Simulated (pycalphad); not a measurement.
An equivalent pycalphad script:

```python
from pycalphad import Database, equilibrium, calculate, variables as v
import numpy as np
db = Database('COST507.tdb')
comps = ['AL', 'TA', 'VA']
phases = ['AL3M_D022', 'AL3TA2_H', 'AL3TA2_L', 'BCC_A2', 'FCC_A1', 'LIQUID', 'SIGMA']
eq = equilibrium(db, comps, phases, {v.X('TA'): 0.027, v.T: np.arange(1850, 499, -50), v.P: 101325, v.N: 1}, output=['HM', 'SM'])
```

Source of the numbers: pycalphad with the COST 507 light-alloy database (1999); pressure 1 atm. The database dates from 1999; later assessments differ in places, in temperatures and in the compounds included. Phase fractions are per mole of atoms. Diffusion is slow at the low end, where real alloys seldom reach equilibrium.

Results at three of the temperatures:

```
T = 1650.00 K, P = 101325 Pa, N = 1 mol of atoms
G = -98681 J/mol, H = 49733 J/mol, S = 89.95 J/(mol K)  (SER reference)
chemical potentials (J/mol): Al -96477, Ta -178097
phase             fraction      x(Al)      x(Ta)
LIQUID              1.0000     0.9730     0.0270
```

```
T = 1500.00 K, P = 101325 Pa, N = 1 mol of atoms
G = -85463 J/mol, H = 43532 J/mol, S = 86.00 J/(mol K)  (SER reference)
chemical potentials (J/mol): Al -83096, Ta -170784
phase             fraction      x(Al)      x(Ta)
LIQUID              0.9463     0.9857     0.0143
AL3M_D022           0.0537     0.7500     0.2500
```

```
T = 1250.00 K, P = 101325 Pa, N = 1 mol of atoms
G = -64799 J/mol, H = 34389 J/mol, S = 79.35 J/(mol K)  (SER reference)
chemical potentials (J/mol): Al -62024, Ta -164794
phase             fraction      x(Al)      x(Ta)
LIQUID              0.9005     0.9977     0.0023
AL3M_D022           0.0995     0.7500     0.2500
```

Changes of the phase set, refined by bisection:

```
T (°C)        phases above        phases below
------  ------------------  ------------------
1326.6              liquid  AL3M_D022 + liquid
660.9   AL3M_D022 + liquid     AL3M_D022 + fcc
```

Database names, with the compositions (at.%) that they take in these runs: AL3M_D022: Al 75 Ta 25.
